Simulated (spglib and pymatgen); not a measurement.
Ba$_{2}$EuSbO$_{6}$ in Fm-3m

Space group Fm-3m (No. 225); a = b = c = 8.6212 Å, α = β = γ = 90.00°

```
atom  site  symmetry       x       y       z
----  ----  --------  ------  ------  ------
Ba      8c      -43m  0.2500  0.2500  0.2500
Eu      4b      m-3m  0.5000  0.5000  0.5000
Sb      4a      m-3m  0.0000  0.0000  0.0000
O      24e      4m.m  0.0000  0.0000  0.2341
```

Task: Decompose the zone-centre vibrations into irreducible representations and say which are IR or Raman active.

Result: Point group m-3m, 10 atoms in the primitive cell, 30 modes. Γ = A1g + Eg + T1g + 2T2g + 5T1u + T2u. Acoustic: T1u. IR active: 4T1u. Raman active: A1g + Eg + 2T2g. Silent: T1g + T2u. (Labels as in phonopy's character tables, standard setting.)

Structure: Materials Project mp-21370, relaxed with DFT. Worked out with spglib and pymatgen to 0.01 Å.
